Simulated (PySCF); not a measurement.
Gas-phase reaction: 2 TaF5 + 3 O2 = 2 TaOF3 + 4 FO

Energies from PySCF (xtb for GFN2), thermal terms from the rigid-rotor harmonic-oscillator model, ideal gas at 1 bar. † marks an energy on the PBE0/def2-TZVP geometry and frequencies; other levels use their own. CCSD(T) freezes the core. Open shells (unrestricted): O2 (multiplicity 3), FO (multiplicity 2, electronic degeneracy 4); the rest are closed-shell singlets. GFN2 has no spin-polarisation term. Spin-orbit splitting is ignored; it lowers the true energy and changes the entropy of FO. B3LYP is the form with VWN-RPA correlation. Ta: scalar-relativistic def2 core potential, no spin-orbit coupling. TaOF3: computed as isolated molecules; such fragments, hydroxides, amides, oligomers or adducts are transient or little studied in the gas. CCSD(T) isn't extrapolated to the basis-set limit; its ΔH°(298 K) is 1406.9 kJ in def2-SVP and 1369.4 kJ in def2-TZVPP. The harmonic model lacks anharmonicity and excited electronic states, which grow with temperature; levels with a mode under 35 cm⁻¹ are left out. Soft modes under 120 cm⁻¹ make the harmonic entropy rough for TaF5.

ΔH° and ΔS° at 298 K: B3LYP/def2-TZVP† 1351 kJ, 205 J/K; BLYP/def2-TZVP† 1303 kJ, 205 J/K; CCSD(T)/def2-TZVPP† 1369 kJ, 205 J/K; GFN2-xTB 1411 kJ, 211 J/K; M06-2X/def2-TZVP† 1409 kJ, 205 J/K; PBE0/def2-QZVP† 1386 kJ, 205 J/K.

With the heat capacities included, give log10 K (1 bar) at 600, 800, 1200, 1800, 2500 K from B3LYP/def2-TZVP†, BLYP/def2-TZVP†, CCSD(T)/def2-TZVPP†, GFN2-xTB, M06-2X/def2-TZVP†, PBE0/def2-QZVP†.


```json
[
 {"T (K)": "600", "B3LYP/def2-TZVP†": "-107.0", "BLYP/def2-TZVP†": "-102.8", "CCSD(T)/def2-TZVPP†": "-108.6", "GFN2-xTB": "-111.9", "M06-2X/def2-TZVP†": "-112.0", "PBE0/def2-QZVP†": "-110.0"},
 {"T (K)": "800", "B3LYP/def2-TZVP†": "-77.7", "BLYP/def2-TZVP†": "-74.6", "CCSD(T)/def2-TZVPP†": "-78.9", "GFN2-xTB": "-81.3", "M06-2X/def2-TZVP†": "-81.4", "PBE0/def2-QZVP†": "-79.9"},
 {"T (K)": "1200", "B3LYP/def2-TZVP†": "-48.4", "BLYP/def2-TZVP†": "-46.3", "CCSD(T)/def2-TZVPP†": "-49.2", "GFN2-xTB": "-50.7", "M06-2X/def2-TZVP†": "-50.9", "PBE0/def2-QZVP†": "-49.9"},
 {"T (K)": "1800", "B3LYP/def2-TZVP†": "-29.0", "BLYP/def2-TZVP†": "-27.6", "CCSD(T)/def2-TZVPP†": "-29.5", "GFN2-xTB": "-30.4", "M06-2X/def2-TZVP†": "-30.6", "PBE0/def2-QZVP†": "-30.0"},
 {"T (K)": "2500", "B3LYP/def2-TZVP†": "-18.1", "BLYP/def2-TZVP†": "-17.1", "CCSD(T)/def2-TZVPP†": "-18.5", "GFN2-xTB": "-19.1", "M06-2X/def2-TZVP†": "-19.4", "PBE0/def2-QZVP†": "-18.9"}
]
```
